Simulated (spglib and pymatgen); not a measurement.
# NdSnPt: one structure

The cell below is in an arbitrary setting: basis, origin, orientation and order of atoms are not standard.

```cif
data_Nd4Pt4Sn4
_chemical_formula_sum 'Nd4 Pt4 Sn4'
_space_group_name_H-M_alt 'P 1'
_space_group_IT_number 1
_cell_length_a 4.62916
_cell_length_b 11.92053
_cell_length_c 7.46349
_cell_angle_alpha 51.237
_cell_angle_beta 90.000
_cell_angle_gamma 112.851
loop_
_space_group_symop_operation_xyz
  'x, y, z'
loop_
_atom_site_label
_atom_site_type_symbol
_atom_site_fract_x
_atom_site_fract_y
_atom_site_fract_z
_atom_site_occupancy
Nd1 Nd 0.78901 0.04087 0.49929 1
Nd2 Nd 0.89815 0.15001 0.89015 1
Nd3 Nd 0.78901 0.54087 0.52391 1
Nd4 Nd 0.89815 0.65001 0.91477 1
Pt1 Pt 0.18434 0.93620 0.90622 1
Pt2 Pt 0.50282 0.25468 0.08774 1
Pt3 Pt 0.50282 0.75468 0.50784 1
Pt4 Pt 0.18434 0.43620 0.32632 1
Sn1 Sn 0.17731 0.42917 0.94674 1
Sn2 Sn 0.50985 0.26171 0.46732 1
Sn3 Sn 0.50985 0.76171 0.11420 1
Sn4 Sn 0.17731 0.92917 0.29986 1
```

Task: Find the space group, the conventional cell and the occupied Wyckoff positions.

Result: Orthorhombic, point group mmm, Pearson symbol oP12; the primitive cell holds 12 atoms. Sites, in one of the equivalent choices of origin:

Space group Pnma (No. 62); a = 7.4635 Å, b = 4.6292 Å, c = 8.0602 Å, α = β = γ = 90.00°

```tsv
atom	site	symmetry	x	y	z
Nd	4c	.m.	0.0123	0.2500	0.6954
Sn	4c	.m.	0.1766	0.2500	0.0837
Pt	4c	.m.	0.2900	0.2500	0.4092
```

Structure: Materials Project mp-20347, relaxed with DFT. Analysis: spglib and pymatgen, 0.01 Å.
